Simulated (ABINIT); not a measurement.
# ABINIT run on HfC (Fm-3m, 2 atoms in the cell): self-consistent single point

Method of the run: LDA (PW92), norm-conserving pseudopotentials (PseudoDojo nc-sr-04 LDA standard) (plane waves; ABINIT 10.0.3).

This input was run:

```
# HfC, PseudoDojo nc-sr-04 LDA standard
pp_dirpath "./"
pseudos "Hf.upf, C.upf"
acell 3*1.0 Angstrom
rprim
         0.0000000000    2.3316000000    2.3316000000
         2.3316000000    0.0000000000    2.3316000000
         2.3316000000    2.3316000000    0.0000000000
natom 2
ntypat 2
znucl 72 6
typat 1 2
xred
         0.0000000000    0.0000000000    0.0000000000
         0.5000000000    0.5000000000    0.5000000000
ecut 41
ixc 7
occopt 3
tsmear 0.1 eV
nband 13
kptopt 1
ngkpt 7 7 7
nshiftk 1
shiftk 0 0 0
nstep 60
tolvrs 1.0e-10
prtwf 0
prtden 0
enunit 1
```

Output, abridged:

```
 Symmetries : space group Fm -3 m (#225); Bravais cF (face-center cubic)

 -outvars: echo values of preprocessed input variables --------
            acell      1.8897261329E+00  1.8897261329E+00  1.8897261329E+00 Bohr
             ecut      4.10000000E+01 Hartree
           enunit           1
              ixc           7
         kptrlatt        7    0    0      0    7    0      0    0    7
          kptrlen      4.36180206E+01
            natom           2
            nband          13
            ngfft          36      36      36
             nkpt          20
            nstep          60
             nsym          48
           ntypat           2
           occopt           3
            rprim      0.0000000000E+00  2.3316000000E+00  2.3316000000E+00
                       2.3316000000E+00  0.0000000000E+00  2.3316000000E+00
                       2.3316000000E+00  2.3316000000E+00  0.0000000000E+00
          spgroup         225
           tolvrs      1.00000000E-10
           tsmear      3.67493254E-03 Hartree
            typat      1  2
             xred      0.0000000000E+00  0.0000000000E+00  0.0000000000E+00
                       5.0000000000E-01  5.0000000000E-01  5.0000000000E-01
            znucl       72.00000    6.00000

== DATASET  1 ==================================================================

 Exchange-correlation functional for the present dataset will be:
  LDA: Perdew-Wang 92 LSD fit to Ceperley-Alder data - ixc=7
 Citation for XC functional:
  J.P.Perdew and Y.Wang, PRB 45, 13244 (1992)

 Real(R)+Recip(G) space primitive vectors, cartesian coordinates (Bohr,Bohr^-1):
 R(1)=  0.0000000  4.4060855  4.4060855  G(1)= -0.1134794  0.1134794  0.1134794
 R(2)=  4.4060855  0.0000000  4.4060855  G(2)=  0.1134794 -0.1134794  0.1134794
 R(3)=  4.4060855  4.4060855  0.0000000  G(3)=  0.1134794  0.1134794 -0.1134794
 Unit cell volume ucvol=  1.7107586E+02 bohr^3
 Angles (23,13,12)=  6.00000000E+01  6.00000000E+01  6.00000000E+01 degrees

 getcut: wavevector=  0.0000  0.0000  0.0000  ngfft=  36  36  36
         ecut(hartree)=     41.000   => boxcut(ratio)=   2.00437

12 -1012 3 -1 1618                            pspcod,pspxc,lmax,lloc,mmax
     nproj     2     2     2     2

12 -1012 1 -1 1234                            pspcod,pspxc,lmax,lloc,mmax
     nproj     2     2     0     0

   4.20630958E+02                                ecore*ucvol(ha*bohr**3)

_setup2: Arith. and geom. avg. npw (full set) are    2144.294    2144.266

--- !BeginCycle
solver: {iscf: 7, nstep: 60, nline: 4, wfoptalg: 0, }
tolerances: {tolvrs: 1.00E-10, }
...

     iter   Etot(hartree)      deltaE(h)  residm     vres2
 ETOT  1  -62.362526805842    -6.236E+01 1.129E-01 8.944E+02
 ETOT  2  -62.312310721930     5.022E-02 1.401E-02 1.246E+03
 ETOT  3  -62.555397883988    -2.431E-01 4.935E-03 3.910E-01
 ETOT  4  -62.555587878849    -1.900E-04 1.381E-03 4.568E-02
 ETOT  5  -62.555594322037    -6.443E-06 3.263E-04 1.387E-02
 ETOT  6  -62.555597059098    -2.737E-06 1.983E-04 7.527E-04
 ETOT  7  -62.555597224498    -1.654E-07 4.417E-05 7.549E-07
 ETOT  8  -62.555597224613    -1.150E-10 4.495E-05 2.481E-07
 ETOT  9  -62.555597224670    -5.632E-11 3.512E-05 6.352E-11

 At SCF step    9       vres2   =  6.35E-11 < tolvrs=  1.00E-10 =>converged.

 Cartesian components of stress tensor (hartree/bohr^3)
  sigma(1 1)=  5.23102209E-04  sigma(3 2)=  0.00000000E+00
  sigma(2 2)=  5.23102209E-04  sigma(3 1)=  0.00000000E+00
  sigma(3 3)=  5.23102209E-04  sigma(2 1)=  0.00000000E+00

 ----iterations are completed or convergence reached----

 reduced coordinates (array xred) for    2 atoms
       0.000000000000      0.000000000000      0.000000000000
       0.500000000000      0.500000000000      0.500000000000
 cartesian forces (eV/Angstrom) at end:
    1     -0.00000000000000    -0.00000000000000    -0.00000000000000
    2     -0.00000000000000    -0.00000000000000    -0.00000000000000
 frms,max,avg= 0.0000000E+00 0.0000000E+00   0.000E+00  0.000E+00  0.000E+00 e/A
 length scales=  1.889726132886  1.889726132886  1.889726132886 bohr
              =  1.000000000000  1.000000000000  1.000000000000 angstroms
 Fermi (or HOMO) energy (eV) =  10.66277   Average Vxc (eV)= -12.96995
 Eigenvalues (   eV  ) for nkpt=  20  k points:
 kpt#   1, nband= 13, wtk=  0.00292, kpt=  0.0000  0.0000  0.0000 (reduced coord)
 -50.36365  -18.81104  -18.81104  -18.81104   -1.40139   11.76575   11.76575   11.76575
  12.04038   12.04038   12.04038   14.04128   14.04128
 prteigrs : prtvol=0 or 1, do not print more k-points.

--- !EnergyTerms
comment             : Components of total free energy in Hartree
kinetic             :  1.85003749007306E+01
hartree             :  6.62362611018433E+00
xc                  : -1.62890563212720E+01
Ewald energy        : -4.75587853459784E+01
psp_core            :  2.45873934542354E+00
local_psp           : -2.86024415699499E+01
non_local_psp       :  2.31236058930859E+00
internal            : -6.25551822915532E+01
'-kT*entropy'       : -4.14933116442153E-04
total_energy        : -6.25555972246696E+01
total_energy_eV     : -1.70222436867204E+03
band_energy         : -6.05877006629330E+00
...

-Cartesian components of stress tensor (GPa)         [Pressure= -1.5390E+01 GPa]
- sigma(1 1)=  1.53901958E+01  sigma(3 2)=  0.00000000E+00
- sigma(2 2)=  1.53901958E+01  sigma(3 1)=  0.00000000E+00
- sigma(3 3)=  1.53901958E+01  sigma(2 1)=  0.00000000E+00

 Calculation completed.
```

The run converged in 9 iterations.

The starting cell has typed, rounded lattice constants, without a prior relaxation at this level. Its lattice was rescaled by up to half a per cent. With a pressure of about -15 GPa the cell is away from its equilibrium volume at this level.
